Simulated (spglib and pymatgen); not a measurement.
## V$_{2}$InC in P6₃/mmc

Space group P6₃/mmc (No. 194); a = 3.011 Å, b = 3.011 Å, c = 13.531 Å, α = 90.00°, β = 90.00°, γ = 120.00°

| atom | site | symmetry | x | y | z |
|---|---|---|---|---|---|
| V | 4f | 3m. | 0.3333 | 0.6667 | 0.0779 |
| In | 2d | -6m2 | 0.6667 | 0.3333 | 0.2500 |
| C | 2a | -3m. | 0.0000 | 0.0000 | 0.0000 |

The cell is strained by +2 % along [010]; perpendicular directions and fractional coordinates are kept.

Which space group has the crystal after this change?

Orthorhombic, point group mmm (order 8, from 24), Pearson symbol oS16. Sites in one of the equivalent settings:

Space group Cmcm (No. 63); a = 3.071 Å, b = 5.214 Å, c = 13.531 Å, α = 90.00°, β = 90.00°, γ = 90.00°

```
atom  site  symmetry       x       y       z
----  ----  --------  ------  ------  ------
V       8f       m..  0.0000  0.6667  0.0779
In      4c       m2m  0.0000  0.3333  0.2500
C       4a     2/m..  0.0000  0.0000  0.0000
```

Structure: Materials Project mp-20983, relaxed with DFT. Worked out with spglib and pymatgen to 0.01 Å.
